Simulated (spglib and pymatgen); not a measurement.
**ScIr2 in Fd-3m**

Space group Fd-3m, origin choice 1 (No. 227); a = b = c = 7.3735 Å, α = β = γ = 90.00°

```
atom  site  symmetry       x       y       z
----  ----  --------  ------  ------  ------
Sc      8b      -43m  0.5000  0.5000  0.5000
Ir     16c      .-3m  0.1250  0.1250  0.1250
```

All Sc atoms are moved by 0.15 Å along [110], the rest is kept.

Question: Give the symmetry of the changed crystal and its independent sites.

Answer: Orthorhombic, point group mm2 (order 4, from 48), Pearson symbol oI12. (No energy is implied.) Sites in one of the equivalent settings:

Space group Ima2 (No. 46); a = c = 5.2138 Å, b = 7.3735 Å, α = β = γ = 90.00°

| atom | site | symmetry | x | y | z |
|---|---|---|---|---|---|
| Sc | 4b | m.. | 0.2500 | 0.6250 | 0.2788 |
| Ir | 4a | ..2 | 0.0000 | 0.0000 | 0.2500 |
| Ir | 4b | m.. | 0.2500 | 0.2500 | 0.0000 |

The structure is the DFT-relaxed one (GGA, GGA+U or r2SCAN) of Materials Project entry mp-2263. By spglib and pymatgen, symprec 0.01 Å.
